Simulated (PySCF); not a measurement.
Tautomers of CC(=O)CC#N. Isolated molecules, 0 K electronic values unless said otherwise. One relaxed conformer stands for each flexible species; it need not be the lowest. Strings in code marks are SMILES.

Method: TPSSh-D3(BJ)/def2-TZVP // CAM-B3LYP-D3(BJ)/def2-TZVP run with PySCF. Delta-SCF ions had no search for a lower state. Excitations are Tamm–Dancoff values on a coarser integration grid. The basis has no diffuse functions, so Rydberg states are missing or too high.

| species | vertical ionisation energy (Delta-SCF) (eV) | LUMO (eV) | brightest of the four lowest singlets (TDA) (eV) | T1 excitation (TDA) (eV) |
|---|---|---|---|---|
| `CC(=O)CC#N` | 9.97 | -1.67 | – | 3.95 |
| `C(CC#N)(=C)O` | ___ | ___ | 6.60 | 4.39 |
| `C/C(O)=C/C#N` | 9.30 | -1.29 | 6.29 | 3.80 |
| `C/C(O)=C\C#N` | ___ | -1.18 | 6.37 | 3.73 |

### Question
Complete the blanks.

### Answer

- `C(CC#N)(=C)O`, vertical ionisation energy (Delta-SCF) (eV): 9.46
- `C(CC#N)(=C)O`, LUMO (eV): -0.39
- `C/C(O)=C\C#N`, vertical ionisation energy (Delta-SCF) (eV): 9.13
